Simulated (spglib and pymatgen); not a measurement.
## Ba3LaIr2O9 structure problem

```cif
data_Ba6Ir4La2O18
_chemical_formula_sum 'Ba6 La2 Ir4 O18'
_space_group_name_H-M_alt 'P 1'
_space_group_IT_number 1
_cell_length_a 6.02149
_cell_length_b 6.02149
_cell_length_c 15.16986
_cell_angle_alpha 90.366
_cell_angle_beta 90.366
_cell_angle_gamma 119.962
loop_
_space_group_symop_operation_xyz
  'x, y, z'
loop_
_atom_site_label
_atom_site_type_symbol
_atom_site_fract_x
_atom_site_fract_y
_atom_site_fract_z
_atom_site_occupancy
Ba1 Ba 0.33030 0.66390 0.89780 1
Ba2 Ba 0.66970 0.33610 0.10220 1
Ba3 Ba 0.33610 0.66970 0.60220 1
Ba4 Ba 0.66390 0.33030 0.39780 1
Ba5 Ba 0.99910 0.00090 0.75000 1
Ba6 Ba 0.00090 0.99910 0.25000 1
La1 La 0.00000 0.00000 0.50000 1
La2 La 0.00000 0.00000 0.00000 1
Ir1 Ir 0.67360 0.33960 0.66700 1
Ir2 Ir 0.32640 0.66040 0.33300 1
Ir3 Ir 0.66040 0.32640 0.83300 1
Ir4 Ir 0.33960 0.67360 0.16700 1
O1 O 0.83730 0.19150 0.59390 1
O2 O 0.16270 0.80850 0.40610 1
O3 O 0.80850 0.16270 0.90610 1
O4 O 0.19150 0.83730 0.09390 1
O5 O 0.98190 0.49290 0.75420 1
O6 O 0.01810 0.50710 0.24580 1
O7 O 0.50710 0.01810 0.74580 1
O8 O 0.49290 0.98190 0.25420 1
O9 O 0.19010 0.37390 0.08700 1
O10 O 0.80990 0.62610 0.91300 1
O11 O 0.62610 0.80990 0.41300 1
O12 O 0.37390 0.19010 0.58700 1
O13 O 0.83550 0.65510 0.59680 1
O14 O 0.16450 0.34490 0.40320 1
O15 O 0.34490 0.16450 0.90320 1
O16 O 0.65510 0.83550 0.09680 1
O17 O 0.49100 0.50900 0.25000 1
O18 O 0.50900 0.49100 0.75000 1
```

Q: Reduce this cell to its standard setting and name the space group.

A: Monoclinic, point group 2/m, Pearson symbol mS60; the primitive cell holds 30 atoms. Sites, in one of the equivalent choices of origin:

Space group C2/c (No. 15); a = 6.0249 Å, b = 10.4275 Å, c = 15.1699 Å, α = γ = 90.00°, β = 90.73°

```
atom  site  symmetry       x       y       z
----  ----  --------  ------  ------  ------
Ba      8f         1  0.0029  0.3332  0.1022
Ba      4e         2  0.0000  0.0009  0.7500
La      4a        -1  0.0000  0.0000  0.0000
Ir      8f         1  0.5066  0.1670  0.1670
O       8f         1  0.0144  0.1771  0.5939
O       8f         1  0.2626  0.2445  0.2458
O       8f         1  0.2820  0.0919  0.0870
O       8f         1  0.2547  0.0902  0.4032
O       4e         2  0.0000  0.5090  0.2500
```

Structure: Materials Project mp-561089, relaxed with DFT. Analysis: spglib and pymatgen, 0.01 Å.
